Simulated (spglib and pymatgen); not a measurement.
# Ca₃Hg₂ in P4/mbm

Space group P4/mbm (No. 127); a = 8.5333 Å, b = 8.5333 Å, c = 4.1647 Å, α = 90.00°, β = 90.00°, γ = 90.00°

| atom | site | symmetry | x | y | z |
|---|---|---|---|---|---|
| Ca | 2a | 4/m.. | 0.0000 | 0.0000 | 0.0000 |
| Ca | 4h | m.2m | 0.3442 | 0.1558 | 0.5000 |
| Hg | 4g | m.2m | 0.1408 | 0.3592 | 0.0000 |

### Question
Do the factor-group analysis of the Γ-point phonons.

### Answer
Point group 4/mmm, 10 atoms in the primitive cell, 30 modes. Γ = 2A1g + 2A2g + 2B1g + 2B2g + 2Eg + A1u + 3A2u + 2B1u + 6Eu. Acoustic: A2u + Eu. IR active: 2A2u + 5Eu. Raman active: 2A1g + 2B1g + 2B2g + 2Eg. Silent: 2A2g + A1u + 2B1u. (Labels as in phonopy's character tables, standard setting.)

Structure: Materials Project mp-11288, relaxed with DFT. Analysis: spglib and pymatgen, 0.01 Å.
